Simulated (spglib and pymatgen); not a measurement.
Input:

```xyz
9
Lattice="0.0000 5.1946 5.1946 5.1946 0.0000 5.1946 5.1946 5.1946 0.0000" Properties=species:S:1:pos:R:3 pbc="T T T"
Cs     7.7919     7.7919     7.7919
Cs     2.5973     2.5973     2.5973
Ta     0.0000     0.0000     0.0000
Cl     2.4164     5.1946     5.1946
Cl     7.9728     5.1946     5.1946
Cl     5.1946     2.4164     5.1946
Cl     5.1946     7.9728     5.1946
Cl     5.1946     5.1946     2.4164
Cl     5.1946     5.1946     7.9728
```

**Question.** Reduce this cell to its standard setting and name the space group.

**Answer.** Cubic, point group m-3m, Pearson symbol cF36; the primitive cell holds 9 atoms. Sites, in one of the equivalent choices of origin:

Space group Fm-3m (No. 225); a = b = c = 10.389 Å, α = β = γ = 90.00°

```json
[
 {"atom": "Cs", "site": "8c", "symmetry": "-43m", "x": "0.2500", "y": "0.2500", "z": "0.2500"},
 {"atom": "Ta", "site": "4a", "symmetry": "m-3m", "x": "0.0000", "y": "0.0000", "z": "0.0000"},
 {"atom": "Cl", "site": "24e", "symmetry": "4m.m", "x": "0.0000", "y": "0.0000", "z": "0.2326"}
]
```

The structure is the DFT-relaxed one (GGA, GGA+U or r2SCAN) of Materials Project entry mp-569885. By spglib and pymatgen, symprec 0.01 Å.
